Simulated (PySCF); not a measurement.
Gas-phase reaction: 3 SiH2Cl → 2 SiH3 + SiCl + Cl2

Method: PySCF energies plus ideal-gas RRHO corrections (1 bar). † marks an energy on the PBE0/def2-TZVP geometry and frequencies; other levels use their own. MP2 and CCSD(T) freeze the core. 6-31G* has spherical d functions here. Open shells (unrestricted): SiH2Cl (multiplicity 2), SiH3 (multiplicity 2), SiCl (multiplicity 2, electronic degeneracy 4); the rest are closed-shell singlets. Spin-orbit splitting is ignored; it lowers the true energy and changes the entropy of SiCl. B3LYP is the form with VWN-RPA correlation. SiH2Cl: computed as isolated molecules; such fragments, hydroxides, amides, oligomers or adducts are transient or little studied in the gas. MP2 isn't extrapolated to the basis-set limit; its ΔH°(298 K) is 471.5 kJ in def2-SVP and 485.1 kJ in def2-TZVPP. CCSD(T) isn't extrapolated to the basis-set limit; its ΔH°(298 K) is 435.9 kJ in def2-SVP and 450.4 kJ in def2-TZVPP. The harmonic model lacks anharmonicity and excited electronic states, which grow with temperature; levels with a mode under 35 cm⁻¹ are left out.

ΔH° and ΔS° at 298 K: B3LYP/6-31G* 435 kJ, 109 J/K; BLYP/def2-TZVP† 416 kJ, 109 J/K; CCSD(T)/def2-SVP† 436 kJ, 109 J/K; MP2/def2-TZVPP† 485 kJ, 109 J/K.

Question: With the heat capacities included, give log10 K (1 bar) at 500, 1000, 1200, 1600, 2000 K from B3LYP/6-31G*, BLYP/def2-TZVP†, CCSD(T)/def2-SVP†, MP2/def2-TZVPP†.

Answer: 
```csv
T (K),B3LYP/6-31G*,BLYP/def2-TZVP†,CCSD(T)/def2-SVP†,MP2/def2-TZVPP†
500,-39.7,-37.8,-39.8,-45.0
1000,-17.0,-16.1,-17.1,-19.7
1200,-13.3,-12.5,-13.3,-15.5
1600,-8.6,-8.0,-8.6,-10.3
2000,-5.8,-5.3,-5.9,-7.1
```
